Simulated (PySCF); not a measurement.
Gas-phase reaction: SiCl₃ + H₂ = SiHCl₂ + HCl

Method: PySCF energies plus ideal-gas RRHO corrections (1 bar). † marks an energy on the PBE0/def2-TZVP geometry and frequencies; other levels use their own. MP2 and CCSD(T) freeze the core. 6-31G* has spherical d functions here. Open shells (unrestricted): SiCl₃ (multiplicity 2), SiHCl₂ (multiplicity 2); the rest are closed-shell singlets. B3LYP is the form with VWN-RPA correlation. SiHCl₂: computed as isolated molecules; such fragments, hydroxides, amides, oligomers or adducts are transient or little studied in the gas. MP2 isn't extrapolated to the basis-set limit; its ΔH°(298 K) is 73.0 kJ in def2-SVP and 85.0 kJ in def2-TZVPP. CCSD(T) isn't extrapolated to the basis-set limit; its ΔH°(298 K) is 63.9 kJ in def2-SVP and 74.2 kJ in def2-TZVPP. The harmonic model lacks anharmonicity and excited electronic states, which grow with temperature; levels with a mode under 35 cm⁻¹ are left out.

| level | ΔE electronic, kJ | ΔH°(298 K), kJ | ΔS°(298 K), J/K | ΔG°(1600 K), kJ |
|---|---|---|---|---|
| B3LYP/def2-TZVP† | 71 | 75 | 33 | 35 |
| CCSD(T)/def2-SVP† | 59 | 64 | 33 | 23 |
| CCSD(T)/def2-TZVPP† | 70 | 74 | 33 | 34 |
| HF/6-31G* | 56 | 62 | 35 | 20 |
| HF/def2-TZVP† | 58 | 62 | 33 | 21 |
| MP2/def2-TZVPP† | 81 | 85 | 33 | 45 |
| PBE/def2-SVP | 74 | 78 | 32 | 39 |
| PBE/def2-TZVP† | 78 | 82 | 33 | 42 |
| PBE0/def2-SVP† | 68 | 72 | 33 | 32 |
| LDA/def2-TZVP† | 79 | 84 | 33 | 43 |
| ωB97X-V/def2-TZVP† | 76 | 80 | 33 | 40 |
ΔH° is lowest at HF/6-31G* and highest at MP2/def2-TZVPP†. No reference value is set beside these.
